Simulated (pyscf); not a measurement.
This saddle point was located with ωB97X-D3(BJ)/def2-SVP in PySCF.

```xyz
11

Si    -2.6434     0.3484    -0.5639
O     -1.2456     0.2021     0.4281
Ge     0.6759     0.1114    -0.0979
H     -2.7422    -0.8795    -1.3865
H     -3.7792     0.4781     0.3806
H     -2.4916     1.5564    -1.4102
H      1.3800    -1.2035     0.2144
H      0.1131    -0.0532    -1.5516
H      1.4368     1.4328    -0.1205
Br     0.5279     0.4762     2.5923
H     -1.1724     0.3542     1.4230
```

Surface: singlet, charge 0. Lowest wavenumbers (cm⁻¹): 93i, 25, 90, 105, 218.

Q: Name the species on either side of this saddle.

A: `[SiH3][O][GeH3]` + `[BrH]` ⇌ `[OH][SiH3]` + `[GeH3][Br]`, a four-centre exchange read from left to right: Ge–O, Br–H broken and H–O, Br–Ge formed. At ωB97M-D3(BJ)/def2-TZVP it lies +0.42 eV from the left side and +0.87 eV from the right (each side as separated species at their lowest minima found). On the reactant side the descent ends in a complex (not fully relaxed), 0.22 eV under the separated species and 0.56 eV under the saddle at ωB97X-D3(BJ)/def2-TZVP. On the product side the descent ends in a complex (not fully relaxed), 0.22 eV under the separated species and 1.07 eV under the saddle at ωB97X-D3(BJ)/def2-TZVP. This is the saddle that the search found; another between the same sides may lie lower. Elements up to Kr have no core potential and no relativistic terms here.
